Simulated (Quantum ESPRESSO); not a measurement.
Field gradients of Ca2H3Br from PBE PAW (JTH datasets; density from pw.x of a modified build of Quantum ESPRESSO, gradients reconstructed from it by a script), 30 Ha, k-mesh 7×7×4 through Γ:

```xyz
6
Lattice="3.9029 0.0000 0.0000 -1.9515 3.3800 0.0000 0.0000 0.0000 6.8535" Properties=species:S:1:pos:R:3 pbc="T T T"
Ca     1.9515     1.1267     1.2731
Ca     0.0000     2.2534     5.5804
H      1.9515     1.1267     5.8288
H      0.0000     2.2534     1.0247
H      0.0000     0.0000     0.0000
Br     0.0000     0.0000     3.4268
```
The cell comes from the Materials Project (a computed structure). It is Ca2H3Br in P-3m1; whether this form has been observed was not checked. Stability against distortions was not tested.

Vzz is the sum of three terms, each taken along its main axis: the smooth valence density, the ions (nucleus and frozen core) with the augmentation charges of all other spheres, and the all-electron minus smooth density in the atom's own sphere. The split hangs on the datasets.  Cores are frozen. Against all-electron runs on small test molecules, this scheme's |Vzz| missed by −5 % on Br. Ca had no test against all-electron runs.

```json
[
 {"site": "Ca (atoms 1, 2)", "smooth valence density": "0.003", "ions and other spheres": "0.002", "own sphere": "?", "Vzz (a.u.)": "?"},
 {"site": "Br (atom 6)", "smooth valence density": "-0.055", "ions and other spheres": "0.069", "own sphere": "?", "Vzz (a.u.)": "?"}
]
```

Question: What belongs in the gaps?

Answer: 
- Ca (atoms 1, 2), own sphere: 0.171
- Ca (atoms 1, 2), Vzz (a.u.): 0.176
- Br (atom 6), own sphere: 0.570
- Br (atom 6), Vzz (a.u.): 0.585
